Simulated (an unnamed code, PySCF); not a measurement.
Wanted: the gas-phase enthalpy of formation of FC1(F)C=CO1 [2,2-difluorooxete] at 298 K. Reaction (SMILES): FC1(F)C=CO1 + 5 C (CH4) + O (H2O) -> C=C (C2H4) + CC (C2H6) [ethane] + 2 CF (CH3F) + 2 CO (CH4O); bond separation energy.

Each molecule is optimised on its own at B3LYP-D3(BJ)/def2-TZVP (unnamed code), one conformer each, not searched for the lowest. Cores are frozen in the correlated levels unless marked. Open shells are spin-unrestricted. Spin-orbit coupling is left out. Non-relativistic. CBS(X,Y): correlation extrapolated as X^-3; Hartree-Fock from the larger set. [CCSD(T)-MP2]/basis is that difference in the basis named. Thermal terms are rigid-rotor harmonic-oscillator values from B3LYP-D3(BJ) frequencies (unnamed code or PySCF) at 298.15 K and 1 atm. 1 Eh = 627.5095 kcal/mol. PBE is always shown; the other two functionals were drawn at random. The atomisation route leaves out scalar relativity and anharmonic zero-point terms, the atoms' spin-orbit terms, and in the frozen-core level the core correlation. Atomic data: G2/97 table in ASE.

Tabulated enthalpies of formation of the partners: C (CH4) -17.8 kcal/mol, ATcT 1.112; C=C (C2H4) 12.6 kcal/mol, ATcT 1.112; CC (C2H6) -20.0 kcal/mol, ATcT 1.112; CF (CH3F) -56.5 kcal/mol, ATcT 1.112; CO (CH4O) -48.0 kcal/mol, ATcT 1.112; O (H2O) -57.8 kcal/mol, ATcT 1.112.

```tsv
level	computed ΔH of the reaction (kcal/mol)	ΔHf by atomisation and measured atoms (kcal/mol)
PBE/def2-TZVPD (unnamed code)	25.1	-134.2
r2SCAN-D4/def2-TZVPD (unnamed code + dftd4)	27.0	-100.1
PBE0-D4/def2-TZVPD (unnamed code + dftd4)	22.8	-103.6
RI-MP2/CBS(cc-pVTZ,cc-pVQZ)+[CCSD(T)-MP2]/cc-pVTZ (unnamed code)	22.4	-92.3
```

Task: Derive ΔHf from the reaction at each level, and compare how far the levels part by the two routes.

Result: 
The partners sum to -69.6 kcal/mol (products minus other reactants), so ΔHf = (-69.6 - ΔH):
- PBE/def2-TZVPD: -94.7
- r2SCAN-D4/def2-TZVPD: -96.6
- PBE0-D4/def2-TZVPD: -92.4
- RI-MP2/CBS(cc-pVTZ,cc-pVQZ)+[CCSD(T)-MP2]/cc-pVTZ: -92.0
All levels span 4.6 kcal/mol by the reaction and 41.9 by atomisation; without PBE they span 4.6 and 11.3. The target has no sound value in the tables used.
